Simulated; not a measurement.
Unnamed-code run on InP (R3m, 2 atoms in the cell): self-consistent single point.

Level of theory: LDA (PW92), default PAW files made with PBE (plane waves; the unnamed code).

The change in words: lattice scaled by 0.98; kpoints.mp_grid.grid: 7 7 7 → 11 11 11. Reference geometry:
```
InP
1.0
    0.00000     2.92619     2.92619
    2.92619     0.00000     2.92619
    2.92619     2.92619     0.00000
In P
1 1
Direct
  0.00493   0.00493   0.00493
  0.25000   0.25000   0.25000
```

Reference input (self-consistent single point, DFT, LDA (PW92), plane waves, default PAW files made with PBE): basis.ecutwfc = 420 eV; kpoints.mp_grid.grid = 7 7 7; hamiltonian.xc = lda; hamiltonian.pseudopotentials = {kind: paw} (the program's default PAW files); scf.occupations.method = fermi_dirac; scf.occupations.width = 0.02 eV. This run's input differs from it in these lines:

Input for the unnamed code:
```diff
@@ -3,5 +3,5 @@
   lattice:
-    - [0.000000, 2.926195, 2.926195]
-    - [2.926195, 0.000000, 2.926195]
-    - [2.926195, 2.926195, 0.000000]
+    - [0.000000, 2.867671, 2.867671]
+    - [2.867671, 0.000000, 2.867671]
+    - [2.867671, 2.867671, 0.000000]
   atoms:
@@ -13,3 +13,3 @@
   mp_grid:
-    grid: [7, 7, 7]
+    grid: [11, 11, 11]
 hamiltonian:
```

The program printed (abridged):

```
SCF iter   1: F=—  HF=-6183.526285 eV  |F-HF|=—  |Δ(HF+E_count)|=         —  Δρ=8.38e-3  dr2=3.18e-2  ethr=1.77e-3  ⟨swp⟩=6.3  Hψ=12893  notcnv=0
all-band conjugate gradients solve this SCF's bands
preconditioner: auto → none
SCF iter   2: F=—  HF=-6183.515607 eV  |F-HF|=—  |Δ(HF+E_count)|=   1.07e-2  Δρ=2.58e-3  dr2=1.68e-3  ethr=1.77e-4  ⟨swp⟩=3.4  Hψ=4817  notcnv=0
SCF iter   3: F=—  HF=-6183.515198 eV  |F-HF|=—  |Δ(HF+E_count)|=   4.09e-4  Δρ=7.83e-4  dr2=2.56e-4  ethr=9.31e-6  ⟨swp⟩=3.0  Hψ=4096  notcnv=0
SCF iter   4: F=—  HF=-6183.515139 eV  |F-HF|=—  |Δ(HF+E_count)|=   5.86e-5  Δρ=2.48e-4  dr2=2.00e-5  ethr=1.42e-6  ⟨swp⟩=2.9  Hψ=3281  notcnv=0
SCF iter   5: F=—  HF=-6183.515137 eV  |F-HF|=—  |Δ(HF+E_count)|=   2.02e-6  Δρ=2.54e-5  dr2=2.21e-7  ethr=1.11e-7  ⟨swp⟩=2.9  Hψ=3343  notcnv=0
SCF iter   6: F=-6183.515137 eV  HF=-6183.515137 eV  |F-HF|=1.99e-9  |Δ(HF+E_count)|=   6.00e-9  Δρ=2.42e-6  dr2=2.65e-9  ethr=5.56e-10  ⟨swp⟩=7.0  Hψ=9328  notcnv=0
SCF 1 converged in 6 iterations: F = -6183.515137 eV  dr2 = 2.65e-9
Free energy (F): -6183.515137 eV
Internal energy: -6183.515137 eV  (E = F + TS)
E sigma→0 (E₀):  -6183.515137 eV
Fermi energy:    8.051771 eV
--- Forces (eV/Å), atoms counted from 1 ---
  atom   1  In    -0.28974793    -0.28974793    -0.28974793
  atom   2  P      0.28974951     0.28974951     0.28974951
--- Stress (GPa, compression-positive) ---
        3.854238       1.078656       1.078656
        1.078656       3.854238       1.078656
        1.078656       1.078656       3.854238
  P = ⅓ Tr σ = 3.8542 GPa (38.542 kbar)
  The stress holds the Pulay correction. Without it, at fixed plane waves, as pw.x and ABINIT print it: P = 3.8123 GPa
```

The run converged in 6 iterations. Against the reference run the free energy goes up by 9.7 meV/atom, the pressure goes from -0.85 to 3.85 GPa, the largest force goes from 0.437 to 0.502 eV/Å and the gap on the mesh goes from 0.451 to 0.781 eV.

The starting cell has typed, rounded lattice constants, without a prior relaxation at this level. Its lattice was rescaled by up to half a per cent. One atom was moved a little off its site on purpose. For this run, on top of that: lattice scaled by 0.98. With a pressure of about 4 GPa the cell is away from its equilibrium volume at this level. The unnamed code's pressure includes its estimate of the finite-basis (Pulay) stress.
